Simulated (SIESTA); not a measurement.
A self-consistent single point of a (111) slab of Li2O (cut from a parent of space group no. 225; 12 atoms in the cell) with SIESTA.

Method of the run: LDA PW92, numerical atomic orbitals DZP, PseudoDojo LDA standard norm-conserving potentials (rewritten from UPF to PSML) (SIESTA 5.4.2).

The change in words: vacuum of 5 angstrom (first run: 14 Å). Reference geometry:
```xyz
12
Lattice="3.2505 0.0000 0.0000 1.6253 2.8150 0.0000 0.0000 0.0000 23.2890" Properties=species:S:1:pos:R:3 pbc="T T T"
Li     1.6252     0.9383     7.0000
Li     0.0000     0.0000     8.3270
Li     3.2505     1.8767     9.6540
Li     1.6252     0.9383    10.9810
Li     3.2505     0.0000    12.3080
Li     3.2505     1.8767    13.6350
Li     1.6252     0.9383    14.9620
Li     0.0000     0.0000    16.2890
O      3.2505     1.8767     7.6635
O      3.2505     0.0000    10.3175
O      1.6252     0.9383    12.9715
O      3.2505     1.8767    15.6255
```

Reference input (self-consistent single point, DFT, LDA PW92, numerical atomic orbitals DZP, PseudoDojo LDA standard norm-conserving potentials (rewritten from UPF to PSML)): XC.functional = LDA; XC.authors = PW92; potentials = PseudoDojo LDA standard; PAO.BasisSize = DZP; PAO.EnergyShift = 0.01 Ry; MeshCutoff = 350 Ry; kgrid.MonkhorstPack = 4 4 1; OccupationFunction = FD; ElectronicTemperature = 0.02 eV; PAO.Polarization.NonPerturbative = true; MaxSCFIterations = 150; SCF.Mixer.Method = Broyden. This run's input differs from it in these lines:

```diff
@@ -14,3 +14,3 @@
      0.500000154    0.866025493    0.000000000
-     0.000000000    0.000000000    7.164747320
+     0.000000000    0.000000000    4.395942285
 %endblock LatticeVectors
@@ -18,14 +18,14 @@
 %block AtomicCoordinatesAndAtomicSpecies
-     0.499999551    0.288674876    2.153515267  1
-     0.000000000    0.000000000    2.561762569  1
-     1.000000603    0.577350618    2.970002707  1
-     0.499999551    0.288674876    3.378250009  1
-     1.000000000    0.000000000    3.786497311  1
-     1.000000603    0.577350618    4.194744614  1
-     0.499999551    0.288674876    4.602984751  1
-     0.000000000    0.000000000    5.011232054  1
-     1.000000603    0.577350618    2.357638918  2
-     1.000000000    0.000000000    3.174126358  2
-     0.499999551    0.288674876    3.990620962  2
-     1.000000603    0.577350618    4.807108402  2
+     0.499999551    0.288674876    0.769114062  1
+     0.000000000    0.000000000    1.177360826  1
+     1.000000603    0.577350618    1.585598798  1
+     0.499999551    0.288674876    1.993845562  1
+     0.000000000    0.000000000    2.402096722  1
+     1.000000603    0.577350618    2.810343486  1
+     0.499999551    0.288674876    3.218581458  1
+     0.000000000    0.000000000    3.626828222  1
+     1.000000603    0.577350618    0.973235246  2
+     0.000000000    0.000000000    1.789724378  2
+     0.499999551    0.288674876    2.606217906  2
+     1.000000603    0.577350618    3.422707038  2
 %endblock AtomicCoordinatesAndAtomicSpecies
```

Output, abridged:

```
        iscf     Eharris(eV)        E_KS(eV)     FreeEng(eV)     dDmax    Ef(eV) dHmax(eV)
   scf:    1    -3308.609117    -3351.276777    -3351.276777  0.686558-11.147732 11.373149
   scf:    2    -3356.409021    -3353.989090    -3353.989090  0.050962-10.849544  8.574854
   scf:    3    -3354.455391    -3356.589876    -3356.589876  0.155613 -9.438792  2.790753
   scf:    4    -3357.326976    -3357.240179    -3357.240179  0.053780-10.575667  0.908812
   scf:    5    -3356.585441    -3357.070467    -3357.070467  0.134390 -9.195230  2.102527
   [... 6 lines left out ...]
   scf:   12    -3357.315509    -3357.315501    -3357.315501  0.000567 -9.018173  0.015135
   scf:   13    -3357.315533    -3357.315524    -3357.315524  0.000509 -9.019032  0.001452
   scf:   14    -3357.315524    -3357.315524    -3357.315524  0.000131 -9.019252  0.000896
   scf:   15    -3357.315524    -3357.315524    -3357.315524  0.000018 -9.019375  0.000719
SCF Convergence by DM+H criterion
max |DM_out - DM_in|         :     0.0000180231
max |H_out - H_in|      (eV) :     0.0007185363
SCF cycle converged after 15 iterations

Using DM_out to compute the final energy and forces

siesta: E_KS(eV) =            -3357.3155

siesta: E_KS - E_eggbox =     -3357.3155

siesta: Atomic forces (eV/Ang):
     1    0.000009    0.000006    0.304845
     2    0.000003    0.000002    0.020977
     3   -0.000009   -0.000005    0.038631
     4    0.000009    0.000005   -0.001243
     5   -0.000003   -0.000002    0.000670
     6   -0.000012   -0.000007   -0.038240
     7    0.000012    0.000007   -0.021192
     8    0.000002    0.000001   -0.303845
     9   -0.000011   -0.000006   -0.035003
    10    0.000000    0.000000    0.007574
    11    0.000011    0.000007   -0.008130
   [... lines left out ...]
siesta: FreeEng =     -3357.315524
siesta: Cell volume =        130.747312 Ang**3
siesta:         -65.28293208        -53.60035729  kBar
   [... lines left out ...]
     1     0.435204    2.564796  Li
     2     0.248337    2.751663  Li
     3     0.367028    2.632972  Li
     4     0.349642    2.650358  Li
     5     0.349389    2.650611  Li
     6     0.366943    2.633057  Li
     7     0.248496    2.751504  Li
     8     0.435154    2.564846  Li
     9    -0.695055    6.695055  O
    10    -0.705051    6.705051  O
    11    -0.705049    6.705049  O
    12    -0.695038    6.695038  O
 Total    -0.000000
```

The run converged in 15 iterations. Against the reference run the free energy falls by 3.7 meV/atom, the largest force goes from 0.336 to 0.305 eV/Å and the gap on the mesh goes from 3.159 to 2.343 eV.

The starting cell has typed, rounded lattice constants, without a prior relaxation at this level. The slab is cut from that crystal, and its faces are unrelaxed. Its lattice was rescaled by up to half a per cent. Spin polarisation is off, though cut faces can carry moments; a gap of a slab can lie between surface states. Values carry the incompleteness of an atom-centred basis.

Cost on one core of a shared machine: roughly 2 min.
